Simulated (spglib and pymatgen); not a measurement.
LiCuO₂: monoclinic, a = 10.0542 Å, b = 2.7355 Å, c = 7.3875 Å, α = 90.00°, β = 120.58°, γ = 90.00°.

Question: Compute d for (1 -1 2) and (100) and their interplanar angle.

Answer: d(1 -1 2) = 1.880 Å, d(100) = 8.656 Å, angle between normals 58.8°; both lie in the zone [021].

Question: Compute d for (3 1 -2) and (321) and their interplanar angle.

Answer: d(3 1 -2) = 2.034 Å, d(321) = 1.167 Å, angle between normals 42.6°; both lie in the zone [5 -9 3].

Question: Compute d for (-1 1 3) and (-2 0 3) and their interplanar angle.

Answer: d(-1 1 3) = 1.784 Å, d(-2 0 3) = 2.462 Å, angle between normals 43.2°; both lie in the zone [3 -3 2].

The structure is the DFT-relaxed one (GGA, GGA+U or r2SCAN) of Materials Project entry mp-773044. Worked out with spglib and pymatgen to 0.01 Å.
